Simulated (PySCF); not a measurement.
Gas-phase reaction: B2O3 + 4 H ⇌ B(OH)3 + BH

Method: PySCF energies plus ideal-gas RRHO corrections (1 bar). † marks an energy on the PBE0/def2-TZVP geometry and frequencies. CCSD(T) freezes the core. Open shells (unrestricted): H (multiplicity 2); the rest are closed-shell singlets. B3LYP is the form with VWN-RPA correlation. CCSD(T) isn't extrapolated to the basis-set limit.

CCSD(T)/def2-TZVPP† gives ΔH°(298 K) = -607 kJ.

Question: What do ωB97M-V/def2-TZVP†, B3LYP/def2-TZVP†, BLYP/def2-TZVP† give?

Answer: ωB97M-V/def2-TZVP†: -578 kJ; B3LYP/def2-TZVP†: -559 kJ; BLYP/def2-TZVP†: -518 kJ. For scale, ΔH°(298 K) is -607 kJ at this level, -578 kJ at ωB97M-V/def2-TZVP†, and runs from -607 to -367 kJ over the 20 levels computed.
